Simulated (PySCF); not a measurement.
Al(H)2(iPr) (C3H9Al), SMILES C[CH](C)[AlH2].

Geometry: ωB97X-D3(BJ)/def2-SVP. The structure was generated by enumeration; whether it is a known compound was not checked.

Two levels are set side by side: PBE/def2-TZVP (PySCF) and ωB97X/def2-TZVP (PySCF). Same geometry, gas phase. Differences are taken from unrounded values.

```csv
quantity,ωB97X,PBE,PBE minus ωB97X
orbital gap (eV),10.04,3.84,-6.20
highest occupied level (eV),-9.55,-5.99,3.56
lowest empty level (eV),0.49,-2.15,-2.64
dipole moment (D),0.70,0.75,0.05
mean polarisability (bohr³),64.8,68.3,3.4
```

PBE's occupied levels lie high since its potential decays too fast outside the molecule; exact exchange lowers them and widens the gap. PBE's more diffuse valence density responds more strongly to a field. Differences between two approximate levels are no errors against the true value.

Rough cost on one machine, each run with all the roots and properties that it gave: ωB97X against PBE within a factor of 2.
